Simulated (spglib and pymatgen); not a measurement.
```
SrAlSiH
1.0
    4.22939     0.00000     0.00000
   -2.11469     3.66276     0.00000
    0.00000     0.00000     4.96478
Sr Al Si H
1 1 1 1
Cartesian
  0.00000   0.00000   0.00089
  2.11469   1.22092   2.28593
  0.00000   2.44184   2.75416
  2.11469   1.22092   0.53446
```

Task: Compute the reciprocal basis b1, b2, b3 (a_i·b_j = 2π δ_ij).

Result: rows in 1/Å:
```
1.4856  0.8577  0.0000
0.0000  1.7154  0.0000
0.0000  0.0000  1.2656
```

Zone volume 3.225 Å⁻³.

Task: Reduce the Γ-centred 6×6×5 Monkhorst–Pack mesh by symmetry and time reversal: how many points are left?

Result: 27 of 180.

Structure: Materials Project mp-570485, relaxed with DFT. Analysis: spglib and pymatgen, 0.01 Å.
